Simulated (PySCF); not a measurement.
C2H3O2, charge +1, singlet, geometry from GFN2-xTB, atoms displaced at random by about 0.02 Å a coordinate; HF/6-31G run with PySCF.

The PySCF input:
```python
from pyscf import gto, scf
from pyscf.geomopt import geometric_solver

mol = gto.Mole()
mol.atom = '''
    C    -0.04816223    0.71044256   -0.02995593
    C    -0.05426913   -0.82504307   -0.05513302
    O     0.99280187    1.39728388    0.10497955
    H    -1.02863815    1.18625496   -0.07409425
    O    -1.09643252   -1.41334362   -0.07361249
    H     0.92075206   -1.35144194    0.03384187
    H     1.88587692    0.98052912    0.12935269
'''
mol.basis = '6-31g'
mol.charge = 1
mol.verbose = 3
mol.build()

def method(m):
    mf = scf.RHF(m)
    return mf

conv, mol_eq = geometric_solver.kernel(method(mol), maxsteps=100)
print('optimisation converged:', conv)
print(mol_eq.tostring(format='xyz'))
mf = method(mol_eq)
mf.kernel()
```

It wrote (shortened):

```
Custom engine selected.
Bonds will be generated from interatomic distances less than 1.20 times sum of covalent radii
21 internal coordinates being used (instead of 21 Cartesians)
Internal coordinate system (atoms numbered from 1):
Distance 1-2
Distance 1-3
Distance 1-4
Distance 2-5
Distance 2-6
Distance 3-7
Angle 2-1-4
Angle 3-1-4
Angle 1-2-6
Angle 5-2-6
Angle 1-3-7
Out-of-Plane 1-2-3-4
Out-of-Plane 2-1-5-6
Dihedral 3-1-2-5
Dihedral 3-1-2-6
Dihedral 4-1-2-5
Dihedral 4-1-2-6
Dihedral 2-1-3-7
Dihedral 4-1-3-7
Translation-X 1-7
Translation-Y 1-7
Translation-Z 1-7
Rotation-A 1-7
Rotation-B 1-7
Rotation-C 1-7
<class 'geometric.internal.Distance'> : 6
<class 'geometric.internal.Angle'> : 5
<class 'geometric.internal.OutOfPlane'> : 2
<class 'geometric.internal.Dihedral'> : 6
<class 'geometric.internal.TranslationX'> : 1
<class 'geometric.internal.TranslationY'> : 1
<class 'geometric.internal.TranslationZ'> : 1
<class 'geometric.internal.RotationA'> : 1
<class 'geometric.internal.RotationB'> : 1
<class 'geometric.internal.RotationC'> : 1
> ===== Optimization Info: ====
> Job type: Energy minimization
> Maximum number of optimization cycles: 100
> Initial / maximum trust radius (Angstrom): 0.100 / 0.300
> Convergence Criteria:
> Will converge when all 5 criteria are reached:
>  |Delta-E| < 1.00e-06
>  RMS-Grad  < 3.00e-04
>  Max-Grad  < 4.50e-04
>  RMS-Disp  < 1.20e-03
>  Max-Disp  < 1.80e-03
> === End Optimization Info ===

Geometry optimization cycle 1
Cartesian coordinates (Angstrom)
 Atom        New coordinates             dX        dY        dZ
   C  -0.048162   0.710443  -0.029956    0.000000  0.000000  0.000000
   C  -0.054269  -0.825043  -0.055133    0.000000  0.000000  0.000000
   O   0.992802   1.397284   0.104980    0.000000  0.000000 -0.000000
   H  -1.028638   1.186255  -0.074094    0.000000  0.000000  0.000000
   O  -1.096433  -1.413344  -0.073612    0.000000  0.000000  0.000000
   H   0.920752  -1.351442   0.033842    0.000000  0.000000  0.000000
   H   1.885877   0.980529   0.129353    0.000000  0.000000  0.000000

WARN: Mole.unit (angstrom) is changed to Bohr

converged SCF energy = -226.739825277892
--------------- RHF_Scanner gradients ---------------
         x                y                z
0 C     0.0208087393     0.0225226884    -0.0022743368
1 C    -0.0359355709     0.0039670270    -0.0097968685
2 O    -0.0073791289     0.0136580659     0.0049147332
3 H    -0.0140331210    -0.0065788882     0.0000124514
4 O     0.0069441135    -0.0099866706     0.0036059723
5 H     0.0169615185    -0.0120415244     0.0050847141
6 H     0.0126334495    -0.0115406982    -0.0015466656
----------------------------------------------
cycle 1: E = -226.739825278  dE = -226.74  norm(grad) = 0.0613887
Step    0 : Gradient = 2.320e-02/3.746e-02 (rms/max) Energy = -226.7398252779
[...]
Geometry optimization cycle 2
Cartesian coordinates (Angstrom)
 Atom        New coordinates             dX        dY        dZ
   C  -0.051533   0.635660  -0.014849   -0.003371 -0.074782  0.015107
   C   0.019273  -0.867037  -0.028501    0.073543 -0.041994  0.026632
   O   0.948463   1.380011   0.085931   -0.044339 -0.017273 -0.019048
   H  -1.010496   1.121175  -0.076188    0.018143 -0.065080 -0.002094
   O  -1.127351  -1.207676  -0.084852   -0.030918  0.205668 -0.011240
   H   0.928318  -1.446650   0.019151    0.007566 -0.095208 -0.014691
   H   1.865254   1.069199   0.134686   -0.020623  0.088670  0.005333
converged SCF energy = -226.734983443777
--------------- RHF_Scanner gradients ---------------
         x                y                z
0 C    -0.0352380780    -0.0023773018    -0.0029201381
1 C     0.0155347316    -0.0399947469     0.0005388668
2 O    -0.0072279547    -0.0094256647     0.0008840346
3 H    -0.0004698905     0.0025155028     0.0000736072
4 O     0.0185336077     0.0502845024     0.0015045903
5 H     0.0052231462     0.0018403353     0.0006025307
6 H     0.0036444376    -0.0028426271    -0.0006834914
[...]
Step    2 : Displace = 4.556e-02/9.659e-02 (rms/max) Trust = 5.000e-02 (-) Grad = 1.028e-02/2.020e-02 (rms/max) E (change) = -226.7430103892 (-8.027e-03) Quality = 0.880
converged SCF energy = -226.743567283838
Step    3 : Displace = 7.329e-02/1.008e-01 (rms/max) Trust = 7.071e-02 (+) Grad = 7.903e-03/1.586e-02 (rms/max) E (change) = -226.7435672838 (-5.569e-04) Quality = 0.358
converged SCF energy = -226.744014082206
Step    4 : Displace = 5.596e-02/9.910e-02 (rms/max) Trust = 7.071e-02 (=) Grad = 6.603e-03/1.142e-02 (rms/max) E (change) = -226.7440140822 (-4.468e-04) Quality = 0.380
converged SCF energy = -226.744346357291
Step    5 : Displace = 1.635e-02/2.801e-02 (rms/max) Trust = 7.071e-02 (=) Grad = 6.232e-04/8.292e-04 (rms/max) E (change) = -226.7443463573 (-3.323e-04) Quality = 0.978
converged SCF energy = -226.744349465233
Step    6 : Displace = 3.465e-03/4.747e-03 (rms/max) Trust = 1.000e-01 (+) Grad = 4.963e-04/9.887e-04 (rms/max) E (change) = -226.7443494652 (-3.108e-06) Quality = 0.426
converged SCF energy = -226.744352021751
Step    7 : Displace = 1.256e-03/2.167e-03 (rms/max) Trust = 1.000e-01 (=) Grad = 1.363e-04/2.013e-04 (rms/max) E (change) = -226.7443520218 (-2.557e-06) Quality = 0.941
converged SCF energy = -226.744352641173
Step    8 : Displace = 1.230e-03/1.922e-03 (rms/max) Trust = 1.414e-01 (+) Grad = 8.694e-05/1.348e-04 (rms/max) E (change) = -226.7443526412 (-6.194e-07) Quality = 1.269
converged SCF energy = -226.744353246874
[...]
2 O    -0.0000597530     0.0000689493     0.0000268546
3 H    -0.0000007828     0.0000214687    -0.0000276927
4 O    -0.0000885292    -0.0000236421     0.0000121405
5 H     0.0000914975    -0.0000506401    -0.0000254898
6 H     0.0000319077    -0.0000262509    -0.0000018282
----------------------------------------------
cycle 10: E = -226.744353247  dE = -6.05701e-07  norm(grad) = 0.00018438
Step    9 : Displace = 2.159e-03/3.569e-03 (rms/max) Trust = 2.000e-01 (+) Grad = 6.969e-05/1.076e-04 (rms/max) E (change) = -226.7443532469 (-6.057e-07) Quality = 1.507
[...]
Geometry optimization cycle 11
Cartesian coordinates (Angstrom)
 Atom        New coordinates             dX        dY        dZ
   C  -0.049847   0.657435  -0.006896   -0.000134  0.000005  0.000773
   C  -0.036310  -0.840317  -0.024769   -0.000028  0.000114  0.000311
   O   0.974520   1.375185   0.072878    0.000112 -0.000144 -0.000927
   H  -0.987136   1.183684  -0.064793   -0.000242 -0.000001  0.002607
   O  -1.112616  -1.372485  -0.105547    0.000406 -0.000033 -0.004242
   H   0.899756  -1.371233   0.032883   -0.000290  0.000233  0.003977
   H   1.883562   1.052413   0.131622    0.000176 -0.000174 -0.002499
converged SCF energy = -226.744353569639
--------------- RHF_Scanner gradients ---------------
         x                y                z
0 C    -0.0000012738    -0.0000152097    -0.0000360273
1 C     0.0000012499     0.0000136367     0.0000239294
2 O    -0.0000021012     0.0000282980     0.0000025218
3 H    -0.0000064393     0.0000045619     0.0000143147
4 O    -0.0000265356    -0.0000076314    -0.0000069268
5 H     0.0000243377    -0.0000148021    -0.0000045292
6 H     0.0000107623    -0.0000088534     0.0000067174
----------------------------------------------
cycle 11: E = -226.74435357  dE = -3.22765e-07  norm(grad) = 7.24667e-05
Step   10 : Displace = 2.643e-03/4.274e-03 (rms/max) Trust = 2.828e-01 (+) Grad = 2.739e-05/3.913e-05 (rms/max) E (change) = -226.7443535696 (-3.228e-07) Quality = 1.051
[...]
Geometry optimization cycle 12
Cartesian coordinates (Angstrom)
 Atom        New coordinates             dX        dY        dZ
   C  -0.049881   0.657440  -0.006730   -0.000033  0.000005  0.000167
   C  -0.036315  -0.840299  -0.024757   -0.000005  0.000018  0.000012
   O   0.974521   1.375134   0.072902    0.000001 -0.000051  0.000024
   H  -0.987134   1.183715  -0.064763    0.000002  0.000031  0.000030
   O  -1.112564  -1.372522  -0.105754    0.000052 -0.000037 -0.000207
   H   0.899736  -1.371157   0.033054   -0.000020  0.000076  0.000170
   H   1.883566   1.052371   0.131426    0.000004 -0.000042 -0.000196
converged SCF energy = -226.744353575657
--------------- RHF_Scanner gradients ---------------
         x                y                z
0 C    -0.0000043340    -0.0000031968     0.0000159182
1 C     0.0000073519     0.0000030938     0.0000026648
2 O     0.0000001097     0.0000038991    -0.0000006316
3 H     0.0000018377     0.0000012289    -0.0000085191
4 O    -0.0000067736    -0.0000019836    -0.0000038168
5 H     0.0000014479    -0.0000017885    -0.0000018183
6 H     0.0000003604    -0.0000012530    -0.0000037972
----------------------------------------------
cycle 12: E = -226.744353576  dE = -6.01841e-09  norm(grad) = 2.31365e-05
Step   11 : Displace = 1.497e-04/2.136e-04 (rms/max) Trust = 3.000e-01 (+) Grad = 8.745e-06/1.680e-05 (rms/max) E (change) = -226.7443535757 (-6.018e-09) Quality = 0.687
[...]
Converged! =D

optimisation converged: True
7
XYZ from PySCF
C          -0.04988067        0.65743976       -0.00672969
C          -0.03631459       -0.84029910       -0.02475693
O           0.97452069        1.37513442        0.07290229
H          -0.98713381        1.18371499       -0.06476261
O          -1.11256409       -1.37252198       -0.10575424
H           0.89973561       -1.37115709        0.03305366
H           1.88356568        1.05237088        0.13142593
converged SCF energy = -226.74435357567
```
